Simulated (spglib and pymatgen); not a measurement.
```cif
data_Er4Os8
_chemical_formula_sum 'Er4 Os8'
_space_group_name_H-M_alt 'P63/mmc'
_space_group_IT_number 194
_space_group_name_Hall '-P 6c 2c'
_cell_length_a 5.32030
_cell_length_b 5.32030
_cell_length_c 8.77196
_cell_angle_alpha 90.000
_cell_angle_beta 90.000
_cell_angle_gamma 120.000
loop_
_atom_site_label
_atom_site_type_symbol
_atom_site_symmetry_multiplicity
_atom_site_Wyckoff_symbol
_atom_site_fract_x
_atom_site_fract_y
_atom_site_fract_z
_atom_site_occupancy
Er1 Er 4 f 0.33333 0.66667 0.06560 1
Os1 Os 2 a 0.00000 0.00000 0.00000 1
Os2 Os 6 h 0.34618 0.17309 0.25000 1
```

### Question
Which lines does a powder of this crystal give with Cu Kα1 radiation (λ = 1.54056 Å)?

### Answer
Simulated powder pattern, Cu Kα1, λ = 1.54056 Å (kinematic, ideal powder, no thermal factors, no anomalous dispersion; the 30 strongest lines at most, above 1 %, up to 2θ = 90°):

```csv
2θ (°),I/Imax (%),hkl
19.25,6.6,(1 0 -1 0)
20.23,5.5,(0002)
21.77,4.9,(1 0 -1 1)
33.66,24,(1 1 -2 0)
36.36,71,(1 0 -1 3)
39.07,9.7,(2 0 -2 0)
39.59,100,(1 1 -2 2)
40.45,95,(2 0 -2 1)
41.13,22,(0004)
44.38,25,(2 0 -2 2)
45.78,13,(1 0 -1 4)
50.39,6.4,(2 0 -2 3)
52.50,3.5,(2 1 -3 0)
60.20,4.5,(3 0 -3 0)
61.97,25,(2 1 -3 3)
63.59,4.8,(0006)
64.20,25,(3 0 -3 2)
66.99,33,(2 0 -2 5)
67.11,3.8,(1 0 -1 6)
68.78,14,(2 1 -3 4)
70.78,30,(2 2 -4 0)
77.22,15,(2 0 -2 6)
79.14,2.4,(1 0 -1 7)
82.27,14,(3 1 -4 3)
84.82,12,(4 0 -4 1)
85.27,17,(2 2 -4 4)
86.93,1.9,(2 1 -3 6)
87.48,3.9,(4 0 -4 2)
88.48,4.3,(3 1 -4 4)
88.81,5.3,(2 0 -2 7)
```

Coordinates from mp-1102333 of the Materials Project (computed, not measured). By spglib and pymatgen, symprec 0.01 Å.
